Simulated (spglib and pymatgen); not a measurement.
An unreduced description of a crystal follows.

```
CELL_PARAMETERS angstrom
      5.00336     0.00000     0.00000
      6.68805     0.00000    -5.08048
     -4.18637     4.30584     5.08048
ATOMIC_POSITIONS crystal
  N  0.64404 0.14895 0.21800
  N  0.32774 0.78155 0.85060
  N  0.99276 0.63568 0.20130
  N  0.00687 0.46288 0.53430
  N  0.65976 0.30168 0.86730
  N  0.31366 0.96595 0.53430
  W  0.96441 0.73152 0.53430
  W  0.68716 0.19442 0.53430
  W  0.67305 0.36968 0.19724
  W  0.33599 0.04380 0.87136
```

Question: What is the symmetry of this crystal? Give space group, standard cell and sites.

Answer: Monoclinic, point group m, Pearson symbol mS20; the primitive cell holds 10 atoms. Sites, in one of the equivalent choices of origin:

Space group Cm (No. 8); a = 5.003 Å, b = 8.612 Å, c = 5.353 Å, α = γ = 90.00°, β = 108.35°

| atom | site | symmetry | x | y | z |
|---|---|---|---|---|---|
| W | 4b | 1 | 0.3378 | 0.3315 | 0.0091 |
| W | 2a | m | 0.3225 | 0.0000 | 0.9843 |
| W | 2a | m | 0.0082 | 0.5000 | 0.5214 |
| N | 2a | m | 0.4062 | 0.5000 | 0.7499 |
| N | 4b | 1 | 0.4215 | 0.1665 | 0.7471 |
| N | 4b | 1 | 0.0777 | 0.3418 | 0.2506 |
| N | 2a | m | 0.0963 | 0.0000 | 0.2529 |

Coordinates from mp-1216242 of the Materials Project (computed, not measured). Analysis: spglib and pymatgen, 0.01 Å.
